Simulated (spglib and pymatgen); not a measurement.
InRhO₃ structure problem

Space group Pnma (No. 62); a = 5.4988 Å, b = 7.8663 Å, c = 5.3407 Å, α = β = γ = 90.00°

| atom | site | symmetry | x | y | z |
|---|---|---|---|---|---|
| In | 4c | .m. | 0.0623 | 0.2500 | 0.9751 |
| Rh | 4b | -1 | 0.0000 | 0.0000 | 0.5000 |
| O | 4c | .m. | 0.4301 | 0.2500 | 0.1362 |
| O | 8d | 1 | 0.1998 | 0.5783 | 0.1970 |

Problem. Treat the ions as point charges In +3, Rh +3, O -2: what are the Madelung potentials and the lattice sum per formula unit?

Solution. Ewald energy -167.55 eV per InRhO3 (-16166 kJ/mol). Potentials: In (4c) -31.22 V, Rh (4b) -34.31 V, O (4c) 22.86 V, O (8d) 23.19 V (zero of potential: the cell average). This is the point-charge term alone, without repulsion, polarisation or covalency.

Structure: Materials Project mp-1105819, relaxed with DFT. By spglib and pymatgen, symprec 0.01 Å.
